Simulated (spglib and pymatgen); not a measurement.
Space group C2/m (No. 12); a = 7.3206 Å, b = 12.6626 Å, c = 9.8187 Å, α = γ = 90.00°, β = 104.47°

| atom | site | symmetry | x | y | z |
|---|---|---|---|---|---|
| Na | 2a | 2/m | 0.0000 | 0.0000 | 0.0000 |
| Ba | 4g | 2 | 0.0000 | 0.3334 | 0.0000 |
| Sn | 8j | 1 | 0.2922 | 0.1673 | 0.3743 |
| Sn | 4i | m | 0.2099 | 0.0000 | 0.6263 |
| As | 4i | m | 0.4054 | 0.0000 | 0.2306 |
| As | 8j | 1 | 0.4125 | 0.3358 | 0.2302 |

Do the factor-group analysis of the Γ-point phonons.

Point group 2/m, 15 atoms in the primitive cell, 45 modes. Γ = 11Ag + 10Bg + 10Au + 14Bu. Acoustic: Au + 2Bu. IR active: 9Au + 12Bu. Raman active: 11Ag + 10Bg. Silent: none. (Labels as in phonopy's character tables, standard setting.)

State what symmetry allows for the dielectric, piezoelectric and elastic tensors.


| Item | Result |
|---|---|
| Point group | 2/m |
| Centre of inversion | yes |
| Chiral (Sohncke) group | no |
| Spontaneous polarisation | forbidden |
| Dielectric tensor | 4 independent; non-zero ε11, ε22, ε33, ε13 |
| Piezoelectric tensor | all zero |
| Elastic tensor | 13 independent; non-zero C11, C12, C13, C15, C22, C23, C25, C33, C35, C44, C46, C55, C66 |

(Cartesian frame: b along y, a along x; Voigt indices.)

Structure: Materials Project mp-1228433, relaxed with DFT. Worked out with spglib and pymatgen to 0.01 Å.
